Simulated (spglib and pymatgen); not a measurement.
**Sm$_{2}$Ta$_{2}$Cl$_{2}$O$_{7}$: a form to analyse**

```yaml
crystal:
  lattice:
    - [7.73141, -1.96853, 0.00000]
    - [7.73141, 1.96853, 0.00000]
    - [-2.80992, 0.00000, 6.32482]
  atoms:
    - { symbol: Sm, position: [0.69334, 0.69334, 0.16318] }
    - { symbol: Sm, position: [0.30666, 0.30666, 0.83682] }
    - { symbol: Ta, position: [0.03495, 0.03495, 0.80030] }
    - { symbol: Ta, position: [0.96505, 0.96505, 0.19970] }
    - { symbol: Cl, position: [0.31994, 0.31994, 0.43434] }
    - { symbol: Cl, position: [0.68006, 0.68006, 0.56566] }
    - { symbol: O, position: [0.54675, 0.54675, 0.83994] }
    - { symbol: O, position: [0.45325, 0.45325, 0.16006] }
    - { symbol: O, position: [0.08213, 0.08213, 0.15438] }
    - { symbol: O, position: [0.91787, 0.91787, 0.84562] }
    - { symbol: O, position: [0.00000, 0.00000, 0.50000] }
    - { symbol: O, position: [0.17632, 0.17632, 0.93306] }
    - { symbol: O, position: [0.82368, 0.82368, 0.06694] }
```

Task: Give the reciprocal lattice vectors (with 2π) and the volume of the Brillouin zone.

Result: rows in 1/Å:
```
 0.4063  -1.5959   0.1805
 0.4063   1.5959   0.1805
 0.0000   0.0000   0.9934
```

Zone volume 1.288 Å⁻³.

Task: Reduce the Γ-centred 6×6×4 Monkhorst–Pack mesh by symmetry and time reversal: how many points are left?

Result: 47 of 144.

Coordinates from mp-554623 of the Materials Project (computed, not measured). Analysis: spglib and pymatgen, 0.01 Å.
